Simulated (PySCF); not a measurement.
Gas-phase reaction: InF + C4H10 (isobutane) → InH3 + C2HF + 2 CH3

Computed with PySCF and rigid-rotor harmonic-oscillator thermochemistry at 1 bar. † marks an energy on the PBE0/def2-TZVP geometry and frequencies; other levels use their own. MP2 and CCSD(T) freeze the core. Open shells (unrestricted): CH3 (multiplicity 2); the rest are closed-shell singlets. In: scalar-relativistic def2 core potential, no spin-orbit coupling. InH3: computed as isolated molecules; such fragments, hydroxides, amides, oligomers or adducts are transient or little studied in the gas. MP2 isn't extrapolated to the basis-set limit; its ΔH°(298 K) is 943.5 kJ in def2-SVP and 969.0 kJ in def2-TZVPP. CCSD(T) isn't extrapolated to the basis-set limit. The harmonic model lacks anharmonicity and excited electronic states, which grow with temperature; levels with a mode under 35 cm⁻¹ are left out. Internal rotation in C4H10 (isobutane) is treated as a harmonic vibration of one conformer, which makes the entropy rough.

| level | ΔE electronic, kJ | ΔH°(298 K), kJ | ΔS°(298 K), J/K | ΔG°(1800 K), kJ |
|---|---|---|---|---|
| CCSD(T)/def2-SVP† | 1003 | 925 | 318 | 319 |
| MP2/def2-TZVPP† | 1047 | 969 | 318 | 363 |
| PBE/def2-TZVP† | 1016 | 938 | 318 | 332 |
| PBE0/def2-SVP† | 1030 | 952 | 318 | 346 |
| PBE0/def2-TZVP | 1017 | 940 | 318 | 334 |
| ωB97M-V/def2-TZVP† | 1013 | 936 | 318 | 330 |
| ωB97X-V/def2-TZVP† | 1026 | 948 | 318 | 342 |
ΔH° is lowest at CCSD(T)/def2-SVP† and highest at MP2/def2-TZVPP†. No reference value is set beside these.
